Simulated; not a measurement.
Potential energy curve for PH, triplet.

- CASSCF(6,5)/cc-pVTZ

The active space was taken from AVAS on the full valence shells. The lowest solution found at each distance is kept, so the active orbitals can change their character along the curve. Natural occupation numbers of the active orbitals:

```json
[
 {"R / Å": "0.99", "occupations": "2.00 1.97 1.00 1.00 0.03"},
 {"R / Å": "1.08", "occupations": "2.00 1.97 1.00 1.00 0.03"},
 {"R / Å": "1.14", "occupations": "2.00 1.97 1.00 1.00 0.03"},
 {"R / Å": "1.20", "occupations": "2.00 1.97 1.00 1.00 0.03"},
 {"R / Å": "1.27", "occupations": "1.99 1.98 1.00 1.00 0.03"},
 {"R / Å": "1.30", "occupations": "1.99 1.98 1.00 1.00 0.03"},
 {"R / Å": "1.34", "occupations": "1.99 1.98 1.00 1.00 0.03"},
 {"R / Å": "1.40", "occupations": "1.99 1.98 1.00 1.00 0.03"},
 {"R / Å": "1.44", "occupations": "1.99 1.98 1.00 1.00 0.03"},
 {"R / Å": "1.50", "occupations": "1.99 1.97 1.00 1.00 0.04"},
 {"R / Å": "1.56", "occupations": "1.99 1.96 1.00 1.00 0.04"},
 {"R / Å": "1.63", "occupations": "1.99 1.95 1.00 1.00 0.05"},
 {"R / Å": "1.74", "occupations": "2.00 1.93 1.00 1.00 0.07"},
 {"R / Å": "1.86", "occupations": "2.00 1.91 1.00 1.00 0.10"},
 {"R / Å": "2.03", "occupations": "2.00 1.86 1.00 1.00 0.15"},
 {"R / Å": "2.19", "occupations": "2.00 1.79 1.00 1.00 0.22"},
 {"R / Å": "2.43", "occupations": "2.00 1.65 1.00 1.00 0.36"},
 {"R / Å": "2.69", "occupations": "2.00 1.47 1.00 1.00 0.53"},
 {"R / Å": "3.05", "occupations": "2.00 1.28 1.00 1.00 0.72"},
 {"R / Å": "3.45", "occupations": "2.00 1.16 1.00 1.00 0.84"},
 {"R / Å": "3.96", "occupations": "2.00 1.08 1.00 1.00 0.92"},
 {"R / Å": "4.65", "occupations": "2.00 1.03 1.00 1.00 0.97"}
]
```
